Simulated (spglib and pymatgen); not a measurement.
# YZn3: one structure

The cell below is in an arbitrary setting: basis, origin, orientation and order of atoms are not standard.

```
CELL_PARAMETERS angstrom
      1.73198    -6.62313     3.96656
     -2.47421    -0.19633    11.76454
     -4.06835     1.29317    -0.83404
ATOMIC_POSITIONS crystal
  Y  0.52680 0.17607 0.72380
  Y  0.84524 0.35763 0.04224
  Y  0.97514 0.67607 0.67214
  Y  0.29358 0.85763 0.99058
  Zn 0.13479 0.37292 0.83179
  Zn 0.09175 0.06237 0.28875
  Zn 0.84693 0.16078 0.54393
  Zn 0.68559 0.66078 0.88259
  Zn 0.18279 0.47133 0.37979
  Zn 0.97345 0.87292 0.17045
  Zn 0.63759 0.56237 0.33459
  Zn 0.48042 0.40759 0.17742
  Zn 0.55848 0.90759 0.75548
  Zn 0.26190 0.12611 0.95890
  Zn 0.72863 0.97133 0.42563
  Zn 0.33996 0.62611 0.53696
```

Find the space group, the conventional cell and the occupied Wyckoff positions.

Orthorhombic, point group mmm, Pearson symbol oP16; the primitive cell holds 16 atoms. Sites, in one of the equivalent choices of origin:

Space group Pnma (No. 62); a = 6.609 Å, b = 4.350 Å, c = 10.044 Å, α = β = γ = 90.00°

```
atom  site  symmetry       x       y       z
----  ----  --------  ------  ------  ------
Y       4c       .m.  0.2242  0.7500  0.1592
Zn      4c       .m.  0.0390  0.2500  0.3907
Zn      4c       .m.  0.2271  0.2500  0.9545
Zn      4c       .m.  0.4193  0.2500  0.3561
```

Structure: Materials Project mp-30884, relaxed with DFT. Analysis: spglib and pymatgen, 0.01 Å.
